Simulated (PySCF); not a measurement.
Gas-phase reaction: 2 SiHCl₃ + H₂ ⇌ 2 SiHCl₂ + 2 HCl

Method: PySCF energies plus ideal-gas RRHO corrections (1 bar). † marks an energy on the PBE0/def2-TZVP geometry and frequencies; other levels use their own. MP2 and CCSD(T) freeze the core. Open shells (unrestricted): SiHCl₂ (multiplicity 2); the rest are closed-shell singlets. B3LYP is the form with VWN-RPA correlation. SiHCl₂: computed as isolated molecules; such fragments, hydroxides, amides, oligomers or adducts are transient or little studied in the gas. MP2 isn't extrapolated to the basis-set limit. CCSD(T) isn't extrapolated to the basis-set limit.

```json
[
 {"level": "B3LYP/def2-TZVP†", "ΔH°(298 K), kJ": "___"},
 {"level": "BLYP/def2-TZVP†", "ΔH°(298 K), kJ": "437"},
 {"level": "CCSD(T)/def2-SVP†", "ΔH°(298 K), kJ": "466"},
 {"level": "CCSD(T)/def2-TZVPP†", "ΔH°(298 K), kJ": "487"},
 {"level": "MP2/def2-TZVPP†", "ΔH°(298 K), kJ": "___"},
 {"level": "PBE/def2-SVP", "ΔH°(298 K), kJ": "454"},
 {"level": "PBE0/def2-QZVP†", "ΔH°(298 K), kJ": "461"},
 {"level": "PBE0/def2-TZVP", "ΔH°(298 K), kJ": "___"},
 {"level": "LDA/def2-TZVP†", "ΔH°(298 K), kJ": "504"},
 {"level": "ωB97M-V/def2-TZVP†", "ΔH°(298 K), kJ": "___"}
]
```

Some entries are withheld; supply them.


- B3LYP/def2-TZVP†, ΔH°(298 K), kJ: 457
- MP2/def2-TZVPP†, ΔH°(298 K), kJ: 512
- PBE0/def2-TZVP, ΔH°(298 K), kJ: 469
- ωB97M-V/def2-TZVP†, ΔH°(298 K), kJ: 514
